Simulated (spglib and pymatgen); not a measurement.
```cif
data_Eu3F12Na3
_chemical_formula_sum 'Na3 Eu3 F12'
_space_group_name_H-M_alt 'P1'
_space_group_IT_number 1
_space_group_name_Hall 'P 1'
_cell_length_a 6.23925
_cell_length_b 7.21568
_cell_length_c 7.25663
_cell_angle_alpha 95.834
_cell_angle_beta 115.408
_cell_angle_gamma 115.432
loop_
_atom_site_label
_atom_site_type_symbol
_atom_site_symmetry_multiplicity
_atom_site_Wyckoff_symbol
_atom_site_fract_x
_atom_site_fract_y
_atom_site_fract_z
_atom_site_occupancy
Na1 Na 1 a 0.24690 0.91390 0.57940 1
Na2 Na 1 a 0.34240 0.67890 0.99740 1
Na3 Na 1 a 0.83310 0.16630 0.51100 1
Eu1 Eu 1 a 0.00200 0.00140 0.00230 1
Eu2 Eu 1 a 0.50420 0.50500 0.50410 1
Eu3 Eu 1 a 0.74560 0.41180 0.08060 1
F1 F 1 a 0.90420 0.62710 0.87560 1
F2 F 1 a 0.38420 0.13500 0.37100 1
F3 F 1 a 0.50410 0.74220 0.76010 1
F4 F 1 a 0.99080 0.23600 0.26460 1
F5 F 1 a 0.36520 0.38830 0.11240 1
F6 F 1 a 0.85810 0.88380 0.62500 1
F7 F 1 a 0.25000 0.65360 0.29850 1
F8 F 1 a 0.79040 0.19420 0.84230 1
F9 F 1 a 0.39470 0.03860 0.99270 1
F10 F 1 a 0.85750 0.50320 0.45310 1
F11 F 1 a 0.82670 0.77360 0.17830 1
F12 F 1 a 0.36580 0.31290 0.71770 1
```

**Question.** Treat the ions as point charges Na +1, Eu +3, F -1: what are the Madelung potentials and the lattice sum per formula unit?

**Answer.** Ewald energy -66.87 eV per NaEuF4 (-6452 kJ/mol). Potentials: Na (1a at 0.247, 0.914, 0.579) -12.78 V, Na (1a at 0.342, 0.679, 0.997) -12.13 V, Na (1a at 0.833, 0.166, 0.511) -12.19 V, Eu (1a at 0.002, 0.001, 0.002) -26.26 V, Eu (1a at 0.504, 0.505, 0.504) -26.29 V, Eu (1a at 0.746, 0.412, 0.081) -26.29 V, F (1a at 0.904, 0.627, 0.876) 11.64 V, F (1a at 0.384, 0.135, 0.371) 10.29 V, F (1a at 0.504, 0.742, 0.760) 10.30 V, F (1a at 0.991, 0.236, 0.265) 11.58 V, F (1a at 0.365, 0.388, 0.112) 11.75 V, F (1a at 0.858, 0.884, 0.625) 10.23 V, F (1a at 0.250, 0.654, 0.298) 10.22 V, F (1a at 0.790, 0.194, 0.842) 10.36 V, F (1a at 0.395, 0.039, 0.993) 10.35 V, F (1a at 0.858, 0.503, 0.453) 10.28 V, F (1a at 0.827, 0.774, 0.178) 10.41 V, F (1a at 0.366, 0.313, 0.718) 10.18 V (zero of potential: the cell average). This is the point-charge term alone, without repulsion, polarisation or covalency.

Structure: Materials Project mp-1221406, relaxed with DFT. Analysis: spglib and pymatgen, 0.01 Å.
